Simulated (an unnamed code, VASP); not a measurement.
# Cross-check of Ca2MgP2 between VASP and the unnamed code, part 2 of 3

Wanted: the spread between two codes on one cell, functional and k mesh. The cell is invented: As first built, before any earlier steps moved the atoms: it takes the Sr2MgN2 structure with some of its atoms replaced by other elements, volume scaled by an estimate. It may not be a known or stable phase. The cell comes out of the VASP series on this material, whose earlier steps may have relaxed, scaled or displaced it; both programs get it as it stands.

VASP 6.6.1 and the unnamed code.

So far: Set-up; the unnamed code: zone-centre phonons, PBEsol.

## 3. VASP: zone-centre phonons, PBEsol

Level of this step: PBEsol; plane waves and PAW (Ca_sv, P, Mg); invented cell (VASP).

The same cell, functional, mesh and smearing now go to VASP, with its own data sets and cutoff.

Lines of VASP's logs that name or quote its potential files are left out.

INCAR

```
SYSTEM = Ca2MgP2
PREC = Accurate
ENCUT = 400
EDIFF = 1E-08
NELM = 100
ISMEAR = 1
SIGMA = 0.2
LREAL = .FALSE.
ALGO = Normal
GGA = PS
NBANDS = 22
LORBIT = 11
LWAVE = .FALSE.
LCHARG = .FALSE.
KPAR = 2
IBRION = 8
ISIF = 2
```

POSCAR

```
Ca2MgP2
1.0
   -2.0529882648      2.0529882648      7.9139727438
    2.0529882648     -2.0529882648      7.9139727438
    2.0529882648      2.0529882648     -7.9139727438
Ca P Mg
2 2 1
Direct
    0.6684121319      0.6684121319      0.0000000000
    0.3315878681      0.3315878681      0.0000000000
    0.8501382376      0.8501382376      0.0000000000
    0.1498617624      0.1498617624      0.0000000000
    0.0000000000      0.0000000000      0.0000000000
```

KPOINTS

```
Automatic mesh
0
Gamma
10 10 10
0 0 0
```

The projector-augmented-wave data sets are Ca_sv, P and Mg (PBE family, release 64).

On the command line:

```sh
> mpirun -np 2 vasp_std
```

What it wrote:

```text
[banner, memory and clock lines left out]
running    2 mpi-ranks, on    1 nodes
 distrk:  each k-point on    1 cores,    2 groups
 distr:  one band on    1 cores,    1 groups

 POSCAR found type information on POSCAR CaP Mg
 POSCAR found :  3 types and       5 ions
|                                                                             |
|               ----> ADVICE to this user running VASP <----                  |
|                                                                             |
|     You enforced a specific xc type in the INCAR file but a different       |
|     [... a line on the potential file left out ...]
|     I HOPE YOU KNOW WHAT YOU ARE DOING!                                     |
|                                                                             |

 LDA part: xc-table for (Slater+PW92), standard interpolation
 POSCAR, INCAR and KPOINTS ok, starting setup
 FFT: planning ... GRIDC
 FFT: planning ... GRID_SOFT
 FFT: planning ... GRID
 WAVECAR not read
 entering main loop
       N       E                     dE             d eps       ncg     rms          rms(c)
DAV:   1     0.208811610901E+03    0.20881E+03   -0.13072E+04  4560   0.105E+03
DAV:   2    -0.916911097978E+01   -0.21798E+03   -0.20967E+03  5316   0.303E+02
DAV:   3    -0.233661836670E+02   -0.14197E+02   -0.14062E+02  7444   0.625E+01
DAV:   4    -0.243695735955E+02   -0.10034E+01   -0.10011E+01  7284   0.144E+01
DAV:   5    -0.244027527295E+02   -0.33179E-01   -0.33177E-01  6510   0.196E+00    0.726E+00
DAV:   6    -0.220671937506E+02    0.23356E+01   -0.41133E+00  5130   0.735E+00    0.433E+00
DAV:   7    -0.217424536889E+02    0.32474E+00   -0.83407E-01  5630   0.399E+00    0.203E+00
DAV:   8    -0.217179188408E+02    0.24535E-01   -0.19347E-01  5508   0.223E+00    0.551E-01
DAV:   9    -0.217121626903E+02    0.57562E-02   -0.38600E-02  5634   0.107E+00    0.285E-01
DAV:  10    -0.217123327240E+02   -0.17003E-03   -0.42097E-03  6368   0.288E-01    0.157E-01
DAV:  11    -0.217127355363E+02   -0.40281E-03   -0.62872E-04  7366   0.145E-01    0.529E-02
DAV:  12    -0.217125831920E+02    0.15234E-03   -0.61998E-04  5652   0.100E-01    0.188E-02
DAV:  13    -0.217125876029E+02   -0.44109E-05   -0.45547E-05  5664   0.398E-02    0.146E-02
DAV:  14    -0.217125867571E+02    0.84586E-06   -0.70348E-06  5870   0.112E-02    0.207E-03
DAV:  15    -0.217125870878E+02   -0.33077E-06   -0.10255E-06  7012   0.452E-03    0.172E-03
DAV:  16    -0.217125870730E+02    0.14846E-07   -0.19799E-07  5120   0.199E-03    0.392E-04
DAV:  17    -0.217125870772E+02   -0.42246E-08   -0.19665E-08  4918   0.710E-04
   1 F= -.21712587E+02 E0= -.21714134E+02  d E =0.464098E-02
 Linear response reoptimize wavefunctions to high precision
DAV:   1    -0.217125870694E+02    0.78226E-08   -0.19685E-09  4352   0.248E-04
DAV:   2    -0.217125870694E+02   -0.34561E-10   -0.29313E-10  4008   0.106E-04
 Linear response DOF=           6
 Linear response progress:
  Degree of freedom:   1/  6
       N       E                     dE             d eps       ncg     rms          rms(c)
RMM:   1    -0.452634730553E+00   -0.45263E+00    0.17849E+00 13140   0.124E+01
RMM:   2    -0.406950610009E+00    0.45684E-01   -0.15587E-01 20932   0.261E+00    0.200E-01
RMM:   3    -0.407332321406E+00   -0.38171E-03   -0.21378E-02 25417   0.739E-01    0.138E-01
RMM:   4    -0.407631535685E+00   -0.29921E-03   -0.35671E-03 29693   0.288E-01    0.581E-02
RMM:   5    -0.407664561054E+00   -0.33025E-04   -0.73893E-04 31425   0.112E-01    0.192E-02
RMM:   6    -0.407664035944E+00    0.52511E-06   -0.18278E-04 31139   0.528E-02    0.313E-03
RMM:   7    -0.407658560419E+00    0.54755E-05   -0.64381E-05 31328   0.269E-02    0.307E-03
RMM:   8    -0.407651054678E+00    0.75057E-05   -0.31423E-05 32319   0.164E-02    0.900E-04
RMM:   9    -0.407644223837E+00    0.68308E-05   -0.19278E-05 32380   0.113E-02    0.397E-04
RMM:  10    -0.407647232392E+00   -0.30086E-05   -0.14216E-05 32578   0.843E-03    0.519E-04
RMM:  11    -0.407647322836E+00   -0.90444E-07   -0.12751E-05 32846   0.677E-03    0.426E-04
RMM:  12    -0.407647341568E+00   -0.18731E-07   -0.11075E-05 32983   0.577E-03    0.406E-04
RMM:  13    -0.407647053134E+00    0.28843E-06   -0.96906E-06 28914   0.522E-03    0.137E-04
RMM:  14    -0.407647600676E+00   -0.54754E-06   -0.78265E-06 30867   0.456E-03    0.114E-04
RMM:  15    -0.407647894439E+00   -0.29376E-06   -0.76252E-06 32693   0.409E-03    0.150E-04
RMM:  16    -0.407648168568E+00   -0.27413E-06   -0.67528E-06 32012   0.373E-03    0.164E-04
RMM:  17    -0.407648260837E+00   -0.92269E-07   -0.61201E-06 29411   0.343E-03    0.201E-04
RMM:  18    -0.407648097737E+00    0.16310E-06   -0.53630E-06 29040   0.317E-03    0.260E-04
RMM:  19    -0.407647905369E+00    0.19237E-06   -0.46709E-06 28599   0.295E-03    0.318E-04
[...]
Linear response progress:
  Degree of freedom:   2/  6
       N       E                     dE             d eps       ncg     rms          rms(c)
RMM:   1    -0.472247373671E+00   -0.47225E+00    0.13929E+00  5002   0.111E+01
RMM:   2    -0.445194587710E+00    0.27053E-01   -0.11162E-01  7561   0.215E+00    0.192E-01
RMM:   3    -0.446793554123E+00   -0.15990E-02   -0.16479E-02  8726   0.611E-01    0.146E-01
RMM:   4    -0.446969749243E+00   -0.17620E-03   -0.24382E-03 10313   0.255E-01    0.388E-02
[...]
RMM:   7    -0.518481454214E-01   -0.22659E-04   -0.26067E-05 26361   0.754E-03    0.207E-03
RMM:   8    -0.518494352462E-01   -0.12898E-05    0.27327E-07 30236   0.353E-03    0.921E-04
RMM:   9    -0.518489042560E-01    0.53099E-06   -0.17093E-05 29333   0.173E-03    0.379E-04
RMM:  10    -0.518516216038E-01   -0.27173E-05    0.37772E-08 30484   0.102E-03    0.149E-04
RMM:  11    -0.518514736530E-01    0.14795E-06   -0.87752E-07 30651   0.633E-04    0.562E-05
RMM:  12    -0.518515492257E-01   -0.75573E-07   -0.23014E-06 32754   0.381E-04    0.610E-05
RMM:  13    -0.518516850547E-01   -0.13583E-06   -0.16547E-06 32815   0.256E-04    0.273E-05
RMM:  14    -0.518516076059E-01    0.77449E-07   -0.98261E-07 31348   0.205E-04    0.123E-05
RMM:  15    -0.518516519411E-01   -0.44335E-07   -0.94089E-07 31665   0.178E-04    0.386E-06
RMM:  16    -0.518516675899E-01   -0.15649E-07   -0.45669E-07 32895   0.161E-04    0.264E-06
RMM:  17    -0.518516991859E-01   -0.31596E-07   -0.28545E-07 30454   0.153E-04    0.126E-06
RMM:  18    -0.518516986317E-01    0.55418E-09   -0.78564E-08 31675   0.149E-04    0.225E-07
 first order change of Fermi-energy  -0.30510E-05
 force on displaced ion       3 direction 1 :  -3.168   0.000   0.000
 Linear response progress:
  Degree of freedom:   4/  6
       N       E                     dE             d eps       ncg     rms          rms(c)
RMM:   1    -0.703972704799E-01   -0.70397E-01   -0.40214E-02 10116   0.103E+00
RMM:   2    -0.611756089827E-01    0.92217E-02   -0.60443E-03  8528   0.329E-01    0.101E-01
RMM:   3    -0.611028193347E-01    0.72790E-04   -0.17809E-03  8176   0.160E-01    0.360E-02
RMM:   4    -0.613232460077E-01   -0.22043E-03   -0.42537E-04  9470   0.672E-02    0.175E-02
RMM:   5    -0.613497337944E-01   -0.26488E-04   -0.10592E-04  9514   0.344E-02    0.934E-03
RMM:   6    -0.613742022735E-01   -0.24468E-04   -0.23384E-05 10997   0.146E-02    0.499E-03
RMM:   7    -0.613692328475E-01    0.49694E-05   -0.17081E-06 10370   0.785E-03    0.257E-03
RMM:   8    -0.613698020753E-01   -0.56923E-06    0.56689E-07 11239   0.409E-03    0.795E-04
RMM:   9    -0.613733662178E-01   -0.35641E-05    0.23321E-05 11738   0.215E-03    0.359E-04
RMM:  10    -0.613727307406E-01    0.63548E-06    0.14011E-05 11749   0.105E-03    0.209E-04
RMM:  11    -0.613727318739E-01   -0.11333E-08    0.51994E-06 11891   0.594E-04    0.670E-05
RMM:  12    -0.613727582723E-01   -0.26398E-07    0.36102E-06 11827   0.374E-04    0.512E-05
RMM:  13    -0.613727715072E-01   -0.13235E-07    0.24529E-06 11932   0.263E-04    0.182E-05
RMM:  14    -0.613728139198E-01   -0.42413E-07    0.12573E-06 12145   0.201E-04    0.119E-05
RMM:  15    -0.613728211238E-01   -0.72040E-08    0.77018E-07 12039   0.169E-04    0.103E-05
RMM:  16    -0.613728322665E-01   -0.11143E-07    0.29918E-07 11778   0.153E-04    0.326E-06
RMM:  17    -0.613728392736E-01   -0.70071E-08    0.24350E-07 12189   0.143E-04    0.200E-06
RMM:  18    -0.613728419465E-01   -0.26729E-08    0.37093E-08 11390   0.138E-04    0.770E-07
 first order change of Fermi-energy   0.51768E+00
 force on displaced ion       3 direction 3 :  -0.000  -0.000 -10.304
 Linear response progress:
  Degree of freedom:   5/  6
       N       E                     dE             d eps       ncg     rms          rms(c)
RMM:   1    -0.191048196737E-02   -0.19105E-02   -0.17699E-03 13127   0.190E-01
RMM:   2    -0.176930200109E-02    0.14118E-03   -0.16728E-04 14041   0.489E-02    0.277E-02
RMM:   3    -0.169682134217E-02    0.72481E-04   -0.16089E-05 13486   0.163E-02    0.177E-02
RMM:   4    -0.160428313676E-02    0.92538E-04   -0.16244E-05 13758   0.165E-02    0.287E-03
RMM:   5    -0.159265811625E-02    0.11625E-04   -0.23428E-06 14129   0.600E-03    0.677E-04
RMM:   6    -0.159102719144E-02    0.16309E-05   -0.59099E-07 15953   0.214E-03    0.428E-04
RMM:   7    -0.159092424383E-02    0.10295E-06   -0.11338E-07 15842   0.117E-03    0.868E-05
RMM:   8    -0.159094250542E-02   -0.18262E-07   -0.28646E-08 17307   0.455E-04    0.498E-05
RMM:   9    -0.159096696328E-02   -0.24458E-07   -0.25725E-09 17754   0.232E-04    0.191E-05
RMM:  10    -0.159096240625E-02    0.45570E-08   -0.19575E-08 19350   0.112E-04    0.106E-05
 first order change of Fermi-energy  -0.10473E-04
 force on displaced ion       5 direction 1 :  -0.656   0.000  -0.000
 Linear response progress:
  Degree of freedom:   6/  6
       N       E                     dE             d eps       ncg     rms          rms(c)
RMM:   1    -0.771002585697E-02   -0.77100E-02   -0.16938E-02 11979   0.381E-01
RMM:   2    -0.466416166907E-02    0.30459E-02   -0.15856E-03  7737   0.138E-01    0.812E-02
RMM:   3    -0.451267798596E-02    0.15148E-03   -0.14338E-04  8048   0.578E-02    0.396E-02
RMM:   4    -0.454795887179E-02   -0.35281E-04   -0.26216E-04  9515   0.472E-02    0.127E-02
RMM:   5    -0.454681995173E-02    0.11389E-05   -0.66497E-05  9496   0.164E-02    0.673E-03
RMM:   6    -0.455222957065E-02   -0.54096E-05   -0.56322E-05  9618   0.110E-02    0.224E-03
RMM:   7    -0.455499678200E-02   -0.27672E-05   -0.37285E-05 10652   0.491E-03    0.141E-03
RMM:   8    -0.455279030788E-02    0.22065E-05   -0.25166E-05 10809   0.238E-03    0.505E-04
RMM:   9    -0.455215269107E-02    0.63762E-06   -0.16954E-05 11307   0.115E-03    0.276E-04
RMM:  10    -0.455112124231E-02    0.10314E-05   -0.92285E-06 11334   0.542E-04    0.100E-04
RMM:  11    -0.455084244799E-02    0.27879E-06   -0.54348E-06 11671   0.272E-04    0.653E-05
RMM:  12    -0.455062714222E-02    0.21531E-06   -0.40800E-06 11060   0.162E-04    0.146E-05
RMM:  13    -0.455050092721E-02    0.12622E-06   -0.25520E-06 11870   0.917E-05    0.171E-05
RMM:  14    -0.455043658567E-02    0.64342E-07   -0.17896E-06 11643   0.579E-05    0.734E-06
RMM:  15    -0.455037304579E-02    0.63540E-07   -0.12027E-06 11791   0.415E-05    0.398E-06
RMM:  16    -0.455031077220E-02    0.62274E-07   -0.57920E-07 11615   0.316E-05    0.157E-06
RMM:  17    -0.455029618645E-02    0.14586E-07   -0.41247E-07 10977   0.281E-05    0.179E-06
RMM:  18    -0.455028466759E-02    0.11519E-07   -0.28270E-07 11181   0.259E-05    0.132E-06
RMM:  19    -0.455027626679E-02    0.84008E-08   -0.21448E-07 10650   0.239E-05    0.864E-07
RMM:  20    -0.455026926153E-02    0.70053E-08   -0.11874E-07 10340   0.233E-05    0.237E-07
RMM:  21    -0.455025951639E-02    0.97451E-08   -0.40389E-08  8877   0.225E-05    0.158E-07
 first order change of Fermi-energy  -0.51419E-06
 force on displaced ion       5 direction 3 :  -0.000  -0.000 -14.857
 Linear response finished
```

(Part 2 of 3 ends here.)

[Lines on the potential files, build, host, timing and source positions are cut from VASP's logs without a mark.]

[Logs are printed without paths, hosts, clocks, repeated set-up lines and the standing remarks that a program may print on its own settings, such as how far it seeks lower states.]

[Hosts, paths, dates, database ids (printed as entryN), source tags and the programs' standing remarks are cut or masked in the printed files.]
